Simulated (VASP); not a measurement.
## CrInF2: structure and properties in VASP

Aim: relax CrInF2, then compute properties on the relaxed cell. The steps: rough relaxation of the start cell, full relaxation (BEEF-vdW), second relaxation, density, ELF and potential (BEEF-vdW), bands along the symmetry lines (BEEF-vdW), density of states (BEEF-vdW) and vibrations at Γ (BEEF-vdW). The cell is invented: other elements were put on sites of a known structure type. It may not be a known or stable phase.

Program: VASP 6.6.1. Level of theory: BEEF-vdW, spin-polarised from a ferromagnetic start (one magnetic atom a cell); plane waves and PAW (Cr_pv, In_d, F), in the first sound run; inputs show where later runs differ. Results are calculated unless marked as measured.

### Step 1. Starting point

Before any relaxation, the start is as follows. It takes space group P4/mmm (No. 123, tetragonal). Conventional cell: a = 3.095 Å, b = 3.095 Å, c = 6.497 Å, α = 90.00°, β = 90.00°, γ = 90.00°. Cr has 8 F at 2.67 Å nearest. In has 8 F at 2.78 Å and 4 In at 3.10 Å nearest. Nearest to F lie 4 Cr at 2.67 Å. Farther neighbours and most contacts between anions are not listed.

### Step 2. Rough relaxation of the start cell

The start is only an estimate, so a cheap relaxation brings it near a minimum before any careful run. BEEF-vdW is fitted to surface and molecular data. LUSE_VDW switches on a nonlocal correlation term for dispersion.

INCAR

```
SYSTEM = CrInF2
PREC = Normal
ENCUT = 520
EDIFF = 1E-05
NELM = 60
ISMEAR = 0
SIGMA = 0.05
LREAL = .FALSE.
ALGO = Fast
GGA = BF
LUSE_VDW = .TRUE.
ZAB_VDW = -1.8867
LASPH = .TRUE.
NBANDS = 27
ISPIN = 2
MAGMOM = 3 0 0 0
LMAXMIX = 4
LORBIT = 11
LWAVE = .FALSE.
LCHARG = .FALSE.
KPAR = 2
IBRION = 2
NSW = 40
ISIF = 3
EDIFFG = -0.04
```

POSCAR

```
CrInF2
1.0
    3.0950404400      0.0000000000      0.0000000000
    0.0000000000      3.0950404400      0.0000000000
    0.0000000000      0.0000000000      6.4971144800
Cr In F
1 1 2
Direct
    0.0000000000      0.0000000000      0.0000000000
    0.0000000000      0.0000000000      0.5000000000
    0.5000000000      0.5000000000      0.2358631600
    0.5000000000      0.5000000000      0.7641368400
```

KPOINTS

```
Automatic mesh
0
Gamma
5 5 3
0 0 0
```

Potentials, in the order of the species: Cr_pv, In_d and F (PBE family, release 64).

The run is started by

```sh
> mpirun -np 2 vasp_std
```

Log:

```text
[banner, memory and clock lines left out]
running    2 mpi-ranks, on    1 nodes
 distrk:  each k-point on    1 cores,    2 groups
 distr:  one band on    1 cores,    1 groups

 POSCAR found type information on POSCAR CrInF
 POSCAR found :  3 types and       4 ions

     **************************************************************************
     Initializing libbeef V0.1.3 with the BEEF-vdW functional.
     **************************************************************************

|                                                                             |
|               ----> ADVICE to this user running VASP <----                  |
|                                                                             |
|     You have switched on vdW-DFT.                                           |
|     This routine was written and supplied by Jiri Klimes. We recommend      |
|     that you carefully read and cite the following publications:            |
|       J. Klimes, D.R. Bowler, A. Michelides                                 |
|          J. Phys.: Cond Matt. 22 022201 (2010)                              |
|       J. Klimes, D.R. Bowler, A. Michelides                                 |
|          Phys. Rev. B. 83, 195131 (2011)                                    |
|     and references therein.                                                 |
|                                                                             |

|                                                                             |
|               ----> ADVICE to this user running VASP <----                  |
|                                                                             |
|     You enforced a specific xc type in the INCAR file but a different       |
|     [... a line on the potential file left out ...]
|     I HOPE YOU KNOW WHAT YOU ARE DOING!                                     |
|                                                                             |

 LDA part: xc-table for (Slater+PW92), standard interpolation
 POSCAR, INCAR and KPOINTS ok, starting setup
 FFT: planning ... GRIDC
 FFT: planning ... GRID_SOFT
 FFT: planning ... GRID
 WAVECAR not read
 entering main loop
       N       E                     dE             d eps       ncg     rms          rms(c)
DAV:   1     0.463328560499E+03    0.46333E+03   -0.20781E+04  1304   0.182E+03
DAV:   2     0.409301064426E+02   -0.42240E+03   -0.40169E+03  1375   0.475E+02
DAV:   3    -0.102189312863E+02   -0.51149E+02   -0.50011E+02  1430   0.171E+02
DAV:   4    -0.121971235425E+02   -0.19782E+01   -0.19676E+01  1452   0.347E+01
DAV:   5    -0.122676069043E+02   -0.70483E-01   -0.70429E-01  1743   0.643E+00    0.119E+01
RMM:   6    -0.117174382565E+02    0.55017E+00   -0.14399E+01  1302   0.216E+01    0.144E+01
RMM:   7    -0.105051720508E+02    0.12123E+01   -0.19822E+00  1342   0.106E+01    0.581E+00
RMM:   8    -0.103641866254E+02    0.14099E+00   -0.74972E-01  1433   0.578E+00    0.210E+00
RMM:   9    -0.104217571578E+02   -0.57571E-01   -0.17928E-01  1392   0.284E+00    0.109E+00
RMM:  10    -0.104253405322E+02   -0.35834E-02   -0.55556E-02  1453   0.191E+00    0.612E-01
RMM:  11    -0.104258984828E+02   -0.55795E-03   -0.24158E-02  1457   0.124E+00    0.189E-01
RMM:  12    -0.104266053465E+02   -0.70686E-03   -0.53761E-03  1671   0.584E-01    0.101E-01
RMM:  13    -0.104268021684E+02   -0.19682E-03   -0.13966E-03  1552   0.251E-01    0.533E-02
RMM:  14    -0.104268936245E+02   -0.91456E-04   -0.39387E-04  1397   0.131E-01    0.366E-02
RMM:  15    -0.104269178087E+02   -0.24184E-04   -0.12787E-04  1162   0.698E-02    0.189E-02
RMM:  16    -0.104269236440E+02   -0.58353E-05   -0.51746E-05   987   0.432E-02
   1 F= -.10426924E+02 E0= -.10426166E+02  d E =-.104269E+02  mag=     4.9467
 curvature:   0.00 expect dE= 0.000E+00 dE for cont linesearch  0.000E+00
 trial: gam= 0.00000 g(F)=  0.681E-01 g(S)=  0.628E-01 ort = 0.000E+00 (trialstep = 0.100E+01)
 search vector abs. value=  0.131E+00
 bond charge predicted
       N       E                     dE             d eps       ncg     rms          rms(c)
DAV:   1    -0.115012585767E+02   -0.10743E+01   -0.46525E+01  1383   0.678E+01    0.877E+00
RMM:   2    -0.104780295050E+02    0.10232E+01   -0.32615E+00  1304   0.168E+01    0.662E+00
RMM:   3    -0.105564756257E+02   -0.78446E-01   -0.43943E-01  1459   0.584E+00    0.159E+00
RMM:   4    -0.105296831731E+02    0.26792E-01   -0.11304E-01  1549   0.324E+00    0.782E-01
RMM:   5    -0.105227622448E+02    0.69209E-02   -0.22426E-02  1466   0.134E+00    0.403E-01
RMM:   6    -0.105221733478E+02    0.58890E-03   -0.84475E-03  1533   0.742E-01    0.266E-01
RMM:   7    -0.105220961105E+02    0.77237E-04   -0.18721E-03  1531   0.398E-01    0.212E-01
RMM:   8    -0.105221628522E+02   -0.66742E-04   -0.65625E-04  1592   0.211E-01    0.101E-01
RMM:   9    -0.105221813994E+02   -0.18547E-04   -0.19043E-04  1384   0.105E-01    0.235E-02
RMM:  10    -0.105221828539E+02   -0.14544E-05   -0.52345E-05  1066   0.581E-02
   2 F= -.10522183E+02 E0= -.10521897E+02  d E =-.952592E-01  mag=     4.9467
[... from here on, the cycles between the ionic steps are left out ...]
   3 F= -.10549132E+02 E0= -.10549045E+02  d E =-.122208E+00  mag=     4.9466
   4 F= -.10551419E+02 E0= -.10551317E+02  d E =-.124496E+00  mag=     4.9467
   5 F= -.10602136E+02 E0= -.10602054E+02  d E =-.507169E-01  mag=     4.9468
   6 F= -.10597822E+02 E0= -.10596455E+02  d E =-.464028E-01  mag=     4.8479
   7 F= -.10627853E+02 E0= -.10627650E+02  d E =-.764336E-01  mag=     4.9462
   8 F= -.10628244E+02 E0= -.10627962E+02  d E =-.768247E-01  mag=     4.9447
   9 F= -.10641473E+02 E0= -.10640545E+02  d E =-.132294E-01  mag=     4.9022
  10 F= -.10678436E+02 E0= -.10677111E+02  d E =-.501917E-01  mag=     4.7196
  11 F= -.10709356E+02 E0= -.10707073E+02  d E =-.811123E-01  mag=     4.6259
  12 F= -.10714487E+02 E0= -.10712129E+02  d E =-.862427E-01  mag=     4.6276
  13 F= -.10718861E+02 E0= -.10716441E+02  d E =-.437392E-02  mag=     4.6267
  14 F= -.10731069E+02 E0= -.10728708E+02  d E =-.165825E-01  mag=     4.6267
  15 F= -.10747087E+02 E0= -.10745280E+02  d E =-.326004E-01  mag=     4.6269
  16 F= -.10747639E+02 E0= -.10745862E+02  d E =-.331518E-01  mag=     4.6267
  17 F= -.10760582E+02 E0= -.10758793E+02  d E =-.129438E-01  mag=     4.6257
  18 F= -.10787562E+02 E0= -.10785708E+02  d E =-.399237E-01  mag=     4.6256
  19 F= -.10793344E+02 E0= -.10791123E+02  d E =-.457057E-01  mag=     4.6198
  20 F= -.10798269E+02 E0= -.10796253E+02  d E =-.506303E-01  mag=     4.6235
  21 F= -.10803110E+02 E0= -.10801039E+02  d E =-.484141E-02  mag=     4.6237
  22 F= -.10809984E+02 E0= -.10807716E+02  d E =-.117156E-01  mag=     4.6227
 curvature:  -1.07 expect dE=-0.370E-03 dE for cont linesearch -0.462E-04
 ZBRENT: extrapolating
 opt :   1.7654  next Energy=   -10.810025 (dE=-0.118E-01)
 bond charge predicted
       N       E                     dE             d eps       ncg     rms          rms(c)
DAV:   1    -0.108101424455E+02   -0.15225E-03   -0.42045E-02  1386   0.148E+00    0.126E-01
RMM:   2    -0.108100984595E+02    0.43986E-04   -0.10990E-03  1329   0.261E-01    0.106E-01
RMM:   3    -0.108100427513E+02    0.55708E-04   -0.12458E-04  1322   0.103E-01    0.500E-02
RMM:   4    -0.108100146860E+02    0.28065E-04   -0.41935E-05  1021   0.523E-02    0.230E-02
RMM:   5    -0.108100067439E+02    0.79420E-05   -0.14499E-05   838   0.320E-02
  23 F= -.10810007E+02 E0= -.10807722E+02  d E =-.117379E-01  mag=     4.6223
 curvature:  -0.94 expect dE=-0.178E-03 dE for cont linesearch -0.320E-06
 trial: gam= 0.02173 g(F)=  0.569E-04 g(S)=  0.132E-03 ort =-0.700E-04 (trialstep = 0.686E+00)
 search vector abs. value=  0.193E-03
 reached required accuracy - stopping structural energy minimisation
```

Elapsed: 14 min, on 2 MPI ranks of AMD EPYC 7R43, shared host; peak memory 0.5 GiB.

The logs omit lines about the potential files and the build; timing stands in the text.

From OUTCAR (step 2):

```text
ion  position               nearest neighbor table
   1  0.000  0.000  0.000-   2 3.25   2 3.25
   2  0.000  0.000  0.500-   3 2.78   4 2.78   3 2.78   4 2.78   3 2.78   4 2.78   3 2.78   4 2.78
                             1 3.25   1 3.25
   3  0.500  0.500  0.236-   2 2.78   2 2.78   2 2.78   2 2.78
   4  0.500  0.500  0.764-   2 2.78   2 2.78   2 2.78   2 2.78

  LATTYP: Found a simple tetragonal cell.
 ALAT       =     3.0950404400
 C/A-ratio  =     2.0992018056

 Subroutine GETGRP returns: Found 16 space group operations
 (whereof 16 operations were pure point group operations)

The static configuration has the point symmetry D_4h.

 Found     12 irreducible k-points:

   k-points           NKPTS =     12   k-points in BZ     NKDIM =     12   number of bands    NBANDS=     27

   dimension x,y,z NGX =    18 NGY =   18 NGZ =   36
   dimension x,y,z NGXF=    36 NGYF=   36 NGZF=   72

   ENCUT  =  520.0 eV  38.22 Ry    6.18 a.u.   5.75  5.75 12.08*2*pi/ulx,y,z

   NELECT =      39.0000    total number of electrons

 k-points in reciprocal lattice and weights: Automatic mesh
   0.00000000  0.00000000  0.00000000       0.013
   0.20000000  0.00000000  0.00000000       0.053
   0.40000000  0.00000000  0.00000000       0.053
   0.20000000  0.20000000  0.00000000       0.053
   0.40000000  0.20000000  0.00000000       0.107
   0.40000000  0.40000000  0.00000000       0.053
   0.00000000  0.00000000  0.33333333       0.027
   0.20000000  0.00000000  0.33333333       0.107
   0.40000000  0.00000000  0.33333333       0.107
   0.20000000  0.20000000  0.33333333       0.107
   0.40000000  0.20000000  0.33333333       0.213
   0.40000000  0.40000000  0.33333333       0.107

 average (electrostatic) potential at core
       1 -70.1954       2 -96.9098       3 -75.1788       4 -75.1788

 E-fermi :   5.2589

 spin component 1
 k-point     1 :       0.0000    0.0000    0.0000
  band No.  band energies     occupation
    ...
     16       0.4114      1.00000
     17       0.4114      1.00000
     18       3.1726      1.00000
     19       4.3052      1.00000
     20       5.0447      1.00000
     21       5.3107      0.07168
     22       5.3107      0.07168
     23       5.4973      0.00000
     24       6.1088      0.00000
     25      11.7439      0.00000
    ...

 k-point     2 :       0.2000    0.0000    0.0000
  band No.  band energies     occupation
    ...
     18       3.5807      1.00000
     19       4.3768      1.00000
     20       4.7266      1.00000
     21       5.0690      1.00000
     22       5.1759      0.99056
     23       6.4601      0.00000
     24       6.9864      0.00000
     25       9.4156      0.00000
     26      11.7442      0.00000
     27      13.4886      0.00000

 k-point     3 :       0.4000    0.0000    0.0000
  band No.  band energies     occupation
    ...
     19       4.4648      1.00000
     20       4.6438      1.00000
     21       4.9388      1.00000
     22       5.0230      1.00000
     23       5.1203      0.99996
     24       7.6763      0.00000
     25       9.1289      0.00000
     26      11.7374      0.00000
     27      12.4280      0.00000

 k-point     4 :       0.2000    0.2000    0.0000
  band No.  band energies     occupation
    ...
     17       0.6888      1.00000
     18       4.0414      1.00000
     19       4.3119      1.00000
     20       4.6943      1.00000
     21       5.0662      1.00000
     22       5.2709      0.36810
     23       6.9064      0.00000
     24       7.7549      0.00000
     25       9.5958      0.00000
     26      10.6204      0.00000
    ...

 k-point     5 :       0.4000    0.2000    0.0000
  band No.  band energies     occupation
    ...
     18       4.1476      1.00000
     19       4.7656      1.00000
     20       4.8673      1.00000
     21       4.9607      1.00000
     22       5.0700      1.00000
     23       5.5108      0.00000
     24       8.0744      0.00000
     25       9.4576      0.00000
     26      11.7448      0.00000
     27      11.8840      0.00000

 k-point     6 :       0.4000    0.4000    0.0000
  band No.  band energies     occupation
    ...
     17       2.8804      1.00000
     18       4.6281      1.00000
     19       4.9809      1.00000
     20       5.0847      1.00000
     21       5.2523      0.57491
     22       5.3592      0.00229
     23       6.2599      0.00000
     24       7.6196      0.00000
     25       8.8673      0.00000
     26      10.5755      0.00000
    ...

Total vdW correction in eV:      7.5003011

  Total       -0.0618449     -0.0618449      0.0574408      0.0000000      0.0000000     -0.0000000
  in kB       -1.5211453     -1.5211453      1.4128227      0.0000000      0.0000000     -0.0000000
  external PRESSURE =      -0.5431560 kB  Pullay stress =       0.0000000 kB

  energy-cutoff  :      520.00
  volume of cell :       65.14
      direct lattice vectors                 reciprocal lattice vectors
     3.010599872  0.000000000 -0.000000000     0.332159716  0.000000000  0.000000000
     0.000000000  3.010599872  0.000000000     0.000000000  0.332159716  0.000000000
    -0.000000000 -0.000000000  7.186830910     0.000000000  0.000000000  0.139143388

 POSITION                                       TOTAL-FORCE (eV/Angst)
 -----------------------------------------------------------------------------------
      0.00000      3.01060      0.00000         0.000000     -0.000000      0.000000
     -0.00000      3.01060      3.59342         0.000000     -0.000000      0.000000
      1.50530      1.50530      1.24950         0.000000      0.000000     -0.024291
      1.50530      1.50530      5.93733        -0.000000     -0.000000      0.024291
 -----------------------------------------------------------------------------------
    total drift:                                0.000000      0.000000      0.000000

  FREE ENERGIE OF THE ION-ELECTRON SYSTEM (eV)
  ---------------------------------------------------
  free  energy   TOTEN  =       -10.8100067439 eV

  energy  without entropy=      -10.8054373975  energy(sigma->0) =      -10.80772207

Total vdW correction in eV:      7.5002336

 reached required accuracy - stopping structural energy minimisation

 total charge
# of ion       s       p       d       tot
------------------------------------------
    1        0.117   6.060   4.214  10.390
    2        1.110   0.380   9.845  11.336
    3        1.749   4.327   0.000   6.076
    4        1.749   4.327   0.000   6.076
--------------------------------------------------
tot          4.725  15.093  14.059  33.878

 magnetization (x)
# of ion       s       p       d       tot
------------------------------------------
    1        0.035   0.022   4.037   4.095
    2        0.005   0.049   0.003   0.057
    3        0.007   0.022   0.000   0.029
    4        0.007   0.022   0.000   0.029
--------------------------------------------------
tot          0.054   0.114   4.041   4.209

[... 6 further parts left out ...]
```

The cell holds one magnetic atom, so no antiferromagnetic order fits into it. The k-mesh is coarse for a metal. This relaxation is a rough one on cheap settings, only to bring the start near its minimum. The PAW data sets were made with PBE, which is usual practice but a small mismatch for other functionals. Oxides and halides of Cr are often magnetic insulators, and a metal at this level, without U or exact exchange, may be an artefact. The run keeps the 16 symmetry operations of its start, so it cannot find a distortion of lower symmetry.

Relaxation path (22 of 23):

| step | energy less that of the first step (eV) | largest force (eV/Å) | pressure (GPa) | volume (Å³) |
| --- | --- | --- | --- | --- |
| 1 | 0.0000 | 0.8401 | 3.07 | 62.24 |
| 2 | -0.0953 | 0.6280 | 0.25 | 64.96 |
| 3 | -0.1222 | 0.3927 | -2.67 | 68.52 |
| 4 | -0.1245 | 0.4337 | -2.28 | 67.80 |
| 5 | -0.1752 | 0.3062 | -1.65 | 66.46 |
| 6 | -0.1709 | 0.2078 | 1.29 | 63.10 |
| 7 | -0.2009 | 0.1059 | -0.34 | 64.94 |
| 8 | -0.2013 | 0.0824 | -0.16 | 64.74 |
| 9 | -0.2145 | 0.1146 | 0.12 | 64.32 |
| 10 | -0.2515 | 0.2841 | 0.90 | 62.99 |
| 11 | -0.2824 | 0.3648 | 4.55 | 60.08 |
| 13 | -0.2919 | 0.3562 | 3.47 | 60.83 |
| 14 | -0.3041 | 0.3631 | 3.39 | 60.95 |
| 15 | -0.3202 | 0.3183 | 3.35 | 61.17 |
| 16 | -0.3207 | 0.2791 | 3.39 | 61.26 |
| 17 | -0.3337 | 0.2715 | 2.76 | 61.80 |
| 18 | -0.3606 | 0.2468 | 1.10 | 63.42 |
| 19 | -0.3664 | 0.2247 | -1.66 | 66.76 |
| 20 | -0.3713 | 0.2280 | -0.58 | 65.46 |
| 21 | -0.3762 | 0.1877 | -0.59 | 65.39 |
| 22 | -0.3831 | 0.0416 | -0.15 | 65.16 |
| 23 | -0.3831 | 0.0243 | -0.05 | 65.14 |

| conventional cell, symmetrised | before | after | change |
| --- | --- | --- | --- |
| a (Å) | 3.095 | 3.011 | -2.7 % |
| b (Å) | 3.095 | 3.011 | -2.7 % |
| c (Å) | 6.497 | 7.187 | +10.6 % |
| volume (Å³/atom) | 15.56 | 16.28 | +4.7 % |

The atoms that moved most (Å, as changes of fractional coordinates times the final cell):

| atom | dx | dy | dz | length |
| --- | --- | --- | --- | --- |
| F3 | 0.000 | 0.000 | -0.446 | 0.446 |
| F4 | 0.000 | 0.000 | 0.446 | 0.446 |

The relaxed structure:

```
Cr In F
1.0
     3.01060    0.00000    0.00000
     0.00000    3.01060    0.00000
     0.00000    0.00000    7.18683
Cr In F
1 1 2
Direct
  0.00000 0.00000 0.00000
  0.00000 0.00000 0.50000
  0.50000 0.50000 0.17386
  0.50000 0.50000 0.82614
```

This step gave:

- electrons: 39
- bands: 27
- irreducible k-points: 12
- symmetry operations: 16
- free energy (TOTEN): -10.81 eV
- energy at zero smearing: -10.81 eV
- Fermi energy: 5.259 eV
- pressure: -0.05432 GPa
- moment of the cell, from the last line of the log: 4.622 μB
- metallic: yes
- SCF cycles over all ionic steps: 224

Spin moment in the PAW sphere by atom:

| atom | spin moment in the PAW sphere (μB) |
| --- | --- |
| Cr1 | 4.09 |
| In2 | 0.06 |
| F3 | 0.03 |
| F4 | 0.03 |

It ends with a largest force of 0.024 eV/Å and a pressure of -0.05 GPa.

(Continued in part 2 of 6.)

[Lines on the potential files, build, host, timing and source positions are cut from VASP's logs without a mark.]

[Logs are printed without paths, hosts, clocks, repeated set-up lines and the standing remarks that a program may print on its own settings, such as how far it seeks lower states.]

[Hosts, paths, dates, database ids (printed as entryN), source tags and the programs' standing remarks are cut or masked in the printed files.]

[A measured line is paired with the nearest computed mode of its activity, which favours agreement.]

[In band tables of VASP the shares of atoms and orbitals are scaled to a sum of 1 inside the atoms' spheres.]
